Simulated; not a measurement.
# Dielectric function and optical constants of NaScTe2, part 2 of 2

Wanted: where NaScTe2 starts to absorb, how strongly, and its refractive index.

DFT, LDA, plane-wave PAW, default files, scalar-relativistic, independent-particle optical response without local fields.

So far. Step 2 (Ground state and bands): There is a gap, 0.58 eV on the path, so no carriers' term is needed. The cell is left with a pressure of -3.0 GPa and forces up to 0.23 eV/Å, as it stands unrelaxed at this level.

**3. Spectrum (continued)**

The refractive index n and extinction k by photon energy:

| photon energy (eV) | n, E ∥ x or y | k, E ∥ x or y | n, E ∥ z | k, E ∥ z |
| --- | --- | --- | --- | --- |
| 0 | 3.48 | 0 | 2.98 | 0 |
| 1 | 4.01 | 0.00934 | 3.13 | 1.3e-4 |
| 2 | 3.78 | 2.26 | 3.47 | 0.865 |
| 3 | 3.42 | 1.41 | 3.55 | 0.989 |
| 4 | 2.40 | 1.76 | 2.58 | 1.49 |
| 5 | 1.59 | 1.61 | 2.28 | 1.79 |
| 6 | 1.97 | 1.70 | 1.91 | 2.68 |
| 7 | 1.73 | 1.90 | 1.06 | 1.66 |
| 8 | 1.10 | 1.72 | 1.04 | 1.52 |
| 9 | 0.780 | 1.45 | 0.795 | 1.40 |
| 10 | 0.582 | 1.31 | 0.676 | 1.36 |
| 11 | 0.435 | 1.06 | 0.440 | 1.06 |
| 12 | 0.480 | 0.847 | 0.431 | 0.886 |
| 13 | 0.330 | 0.683 | 0.355 | 0.658 |
| 14 | 0.312 | 0.498 | 0.365 | 0.505 |

The reflectivity at normal incidence by photon energy; read off at these points:

| photon energy (eV) | E ∥ x or y (%) | E ∥ z (%) |
| --- | --- | --- |
| 0.000 | 30.6 | 24.7 |
| 0.250 | 30.9 | 24.8 |
| 0.500 | 31.6 | 25.1 |
| 0.750 | 33.0 | 25.7 |
| 1.000 | 36.1 | 26.6 |
| 1.250 | 41.0 | 28.0 |
| 1.500 | 40.3 | 31.0 |
| 1.750 | 40.7 | 34.2 |
| 2.000 | 45.9 | 33.1 |
| 2.050 | 46.7 | 32.7 |
| 2.250 | 36.0 | 31.0 |
| 2.500 | 25.8 | 30.3 |
| 2.750 | 29.0 | 30.9 |
| 3.000 | 36.4 | 34.5 |
| 3.250 | 38.5 | 38.3 |
| 3.500 | 39.9 | 41.4 |
| 3.750 | 39.7 | 33.2 |
| 4.000 | 34.5 | 31.3 |
| 4.250 | 39.9 | 32.4 |
| 4.500 | 41.6 | 32.5 |
| 4.750 | 38.6 | 37.2 |
| 5.000 | 31.5 | 34.7 |
| 5.250 | 29.4 | 33.5 |
| 5.500 | 23.1 | 35.6 |
| 5.750 | 26.9 | 42.1 |
| 6.000 | 32.7 | 51.1 |
| 6.250 | 34.8 | 55.0 |
| 6.500 | 36.1 | 57.1 |
| 6.550 | 35.2 | 57.3 |
| 6.750 | 30.2 | 49.9 |
| 7.000 | 37.4 | 39.4 |
| 7.250 | 45.0 | 40.2 |
| 7.350 | 45.5 | 40.2 |
| 7.500 | 44.3 | 39.6 |
| 7.750 | 41.1 | 35.5 |
| 8.000 | 40.4 | 35.6 |
| 8.250 | 45.3 | 36.0 |
| 8.400 | 46.5 | 36.9 |
| 8.500 | 45.8 | 37.6 |
| 8.750 | 44.0 | 39.8 |
| 9.000 | 40.9 | 38.7 |
| 9.250 | 41.8 | 35.8 |
| 9.500 | 43.3 | 40.9 |
| 9.750 | 43.8 | 37.1 |
| 10.000 | 44.9 | 41.9 |
| 10.250 | 43.3 | 40.7 |
| 10.500 | 44.5 | 44.2 |
| 10.750 | 46.8 | 48.7 |
| 10.800 | 46.8 | 48.7 |
| 11.000 | 45.3 | 45.0 |
| 11.250 | 43.1 | 40.7 |
| 11.500 | 40.0 | 37.8 |
| 11.750 | 38.5 | 42.9 |
| 12.000 | 34.0 | 39.1 |
| 12.250 | 38.1 | 39.1 |
| 12.500 | 39.8 | 43.0 |
| 12.750 | 42.8 | 41.4 |
| 13.000 | 40.9 | 37.4 |
| 13.250 | 34.4 | 33.0 |
| 13.500 | 34.2 | 30.6 |
| 13.750 | 35.1 | 28.9 |
| 14.000 | 36.6 | 31.1 |

Table of loss function −Im 1/ε at q → 0 by energy loss; read off at these points:

| energy loss (eV) | E ∥ x or y | E ∥ z |
| --- | --- | --- |
| 0.5 | 0 | 0 |
| 1.0 | 2.9e-4 | 8.5e-6 |
| 1.5 | 0.0286 | 0.00212 |
| 2.0 | 0.0455 | 0.0366 |
| 2.5 | 0.0953 | 0.0458 |
| 3.0 | 0.0514 | 0.0381 |
| 3.5 | 0.0765 | 0.0719 |
| 4.0 | 0.108 | 0.0978 |
| 4.5 | 0.113 | 0.0955 |
| 5.0 | 0.195 | 0.116 |
| 5.5 | 0.200 | 0.103 |
| 6.0 | 0.147 | 0.0875 |
| 6.5 | 0.172 | 0.112 |
| 7.0 | 0.151 | 0.234 |
| 7.5 | 0.182 | 0.246 |
| 8.0 | 0.218 | 0.275 |
| 8.5 | 0.237 | 0.274 |
| 9.0 | 0.307 | 0.330 |
| 9.5 | 0.317 | 0.329 |
| 10.0 | 0.360 | 0.347 |
| 10.5 | 0.422 | 0.374 |
| 11.0 | 0.537 | 0.534 |
| 11.5 | 0.738 | 0.681 |
| 12.0 | 0.904 | 0.810 |
| 12.5 | 0.925 | 0.888 |
| 13.0 | 1.36 | 1.49 |
| 13.5 | 1.74 | 1.88 |
| 14.0 | 2.60 | 2.45 |

From ε follow the optical constants at some laser and lamp lines:

| wavelength (nm) | n xy | k xy | R (%) xy | 1/α xy | n z | k z | R (%) z | 1/α z |
| --- | --- | --- | --- | --- | --- | --- | --- | --- |
| 1064 | 4.43 | 0.348 | 40.1 | 242 nm | 3.20 | 0.004 | 27.4 | 20 µm |
| 800 | 4.08 | 1.232 | 40.3 | 52 nm | 3.60 | 0.101 | 31.9 | 633 nm |
| 633 | 3.91 | 2.051 | 44.8 | 25 nm | 3.52 | 0.831 | 33.3 | 61 nm |
| 532 | 2.32 | 1.511 | 30.3 | 28 nm | 3.21 | 0.882 | 30.6 | 48 nm |
| 450 | 3.05 | 0.908 | 29.1 | 39 nm | 3.26 | 0.854 | 30.9 | 42 nm |
| 405 | 3.40 | 1.589 | 37.9 | 20 nm | 3.61 | 1.134 | 36.0 | 28 nm |
| 308 | 2.44 | 1.785 | 35.0 | 14 nm | 2.59 | 1.489 | 31.4 | 16 nm |

Rows near the edge hang on the gap, which this functional as a rule makes too small, and phonon-assisted absorption is left out.

In reflection the computed colour is faintly red: x = 0.347, y = 0.339, luminous reflectivity 35 %.

The f-sum over the summed bands holds 25.9 of the cell's 52 electrons outside the frozen cores, 36 of which lie in bands more than 12 eV below the Fermi level, whose transitions come at higher energies. Up to 14 eV the strength has a mean oscillator energy of 4.1 eV, well above the main peak, so higher transitions carry much of it.

**4. Results**

| Item | Value |
| --- | --- |
| gap on the path | 0.580 eV |
| least direct gap on the path | 1.13 eV |
| electronic dielectric constant ε∞, mean over x, y and z (by symmetry where fewer were run) (independent particles) | 11.0 |
| absorption onset, first axis (α over 10⁴ cm⁻¹, or the direct gap if that lies higher) | 1.13 eV |
| main peak of Im epsilon, first axis | 2.03 eV |
| photocurrent from vertical transitions in a film 500 nm thick on a perfect mirror (two passes), AM1.5G, no front reflection, all carriers collected | 43.3 mA/cm² |

In words: At this level (LDA, independent particles) NaScTe2 has a mean ε∞ = 11.0 and n = 3.74 at 1550 nm (E ∥ x); absorption sets in near 1.1 eV, and Im ε peaks at 2.0 eV (E ∥ x). The gap is indirect (0.58 eV), so absorption without phonons can begin only at the direct gap of 1.13 eV. Lines 0.1 eV wide carry a tail of absorption under the direct gap, past the threshold already at 1.08 eV. Absorption passes 10⁴ cm⁻¹ from the direct gap on, 1.13 eV, in the infrared, so it absorbs across the visible. Distinct maxima of Im ε, read by a parabola through the highest points, lie at 2.03 eV (17), 3.16 eV (12), 4.18 eV (9.9) and 5.95 eV (6.7) for E ∥ x or y. The f-sum over the summed bands holds 25.9 of the cell's 52 electrons outside the frozen cores, 36 of which lie in bands more than 12 eV below the Fermi level, whose transitions come at higher energies. Up to 14 eV the strength has a mean oscillator energy of 4.1 eV, well above the main peak, so higher transitions carry much of it. In reflection the computed colour is faintly red: x = 0.347, y = 0.339, luminous reflectivity 35 %. Excitons and phonon-assisted transitions are missing, and so are local fields; LDA gaps are as a rule too small, which pulls the onset down and ε∞ up. In the base run ε includes the program's bounded estimate of what the bands above those summed add. Spin-orbit coupling is left out although heavy atoms are present.

Measured cost of this study's runs, whether or not they are used above (LDA, NaScTe2, 4 atoms, k-mesh 7×7×7, cutoff 420 eV), all on 4 threads of Intel Xeon at 2.70GHz, shared host:

| run | dense mesh | wall time |
| --- | --- | --- |
| SCF and bands | – | 4.8 s |
| SCF and optical response | 6×6×6 | 48 s |

[Hosts, paths, dates, database ids (printed as entryN), source tags and the programs' standing remarks are cut or masked in the printed files.]
